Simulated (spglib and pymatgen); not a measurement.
# Ce₂InGe₂ in P4/mbm

Space group P4/mbm (No. 127); a = b = 7.5763 Å, c = 4.3630 Å, α = β = γ = 90.00°

| atom | site | symmetry | x | y | z |
|---|---|---|---|---|---|
| Ce | 4h | m.2m | 0.1812 | 0.3188 | 0.5000 |
| In | 2a | 4/m.. | 0.0000 | 0.0000 | 0.0000 |
| Ge | 4g | m.2m | 0.3831 | 0.1169 | 0.0000 |

Question: Describe the stacking of atomic layers parallel to (101) and the surface mesh of an ideal cut.

Answer: Surface mesh 7.576 Å × 8.743 Å, angle 90.0°, area 66.24 Å². The stacking repeats (up to a lateral shift) every 3.781 Å. Layers (atoms within 0.1 Å grouped), per mesh:

```tsv
layer	height (Å)	atoms	gap to next (Å)
1	0.00	Ce	0.24
2	0.24	Ge	0.44
3	0.69	In	0.44
4	1.13	Ge	0.24
5	1.37	Ce	0.52
6	1.89	Ce	0.24
7	2.13	Ge	0.44
8	2.58	In	0.44
9	3.02	Ge	0.24
10	3.26	Ce	0.52
```

The structure is the DFT-relaxed one (GGA, GGA+U or r2SCAN) of Materials Project entry mp-20959. By spglib and pymatgen, symprec 0.01 Å.
